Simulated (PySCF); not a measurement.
Gas-phase reaction: 4 SiH₂(NH₂)₂ ⇌ 4 H₃SiNH₂ + 2 NH₂ + N₂

Method: PySCF energies (xtb for GFN2) plus ideal-gas RRHO corrections (1 bar). † marks an energy on the PBE0/def2-TZVP geometry and frequencies; other levels use their own. MP2 freezes the core. Open shells (unrestricted): NH₂ (multiplicity 2); the rest are closed-shell singlets. GFN2 has no spin-polarisation term. B3LYP is the form with VWN-RPA correlation. No R ln 2 is added for the mirror-image form of SiH₂(NH₂)₂. SiH₂(NH₂)₂, H₃SiNH₂: computed as isolated molecules; such fragments, hydroxides, amides, oligomers or adducts are transient or little studied in the gas. MP2 isn't extrapolated to the basis-set limit; its ΔH°(298 K) is 694.6 kJ in def2-SVP and 805.8 kJ in def2-TZVPP. The harmonic model lacks anharmonicity and excited electronic states, which grow with temperature; levels with a mode under 35 cm⁻¹ are left out. Internal rotation in SiH₂(NH₂)₂, H₃SiNH₂ is treated as a harmonic vibration of one conformer, which makes the entropy rough.

ΔH° and ΔS° at 298 K: B3LYP/def2-TZVP† 722 kJ, 479 J/K; GFN2-xTB 1009 kJ, 471 J/K; M06-2X/def2-TZVP† 813 kJ, 479 J/K; MP2/def2-SVP† 695 kJ, 479 J/K; PBE0/def2-SVP† 753 kJ, 479 J/K.

### Question
With the heat capacities included, give log10 K (1 bar) at 800, 1200, 1400, 1600, 1800 K from B3LYP/def2-TZVP†, GFN2-xTB, M06-2X/def2-TZVP†, MP2/def2-SVP†, PBE0/def2-SVP†.

### Answer
| T (K) | B3LYP/def2-TZVP† | GFN2-xTB | M06-2X/def2-TZVP† | MP2/def2-SVP† | PBE0/def2-SVP† |
|---|---|---|---|---|---|
| 800 | -22.4 | -41.4 | -28.3 | -20.6 | -24.4 |
| 1200 | -7.0 | -19.7 | -11.0 | -5.8 | -8.4 |
| 1400 | -2.7 | -13.6 | -6.1 | -1.7 | -3.9 |
| 1600 | 0.5 | -9.0 | -2.4 | 1.4 | -0.5 |
| 1800 | 3.0 | -5.5 | 0.4 | 3.8 | 2.1 |
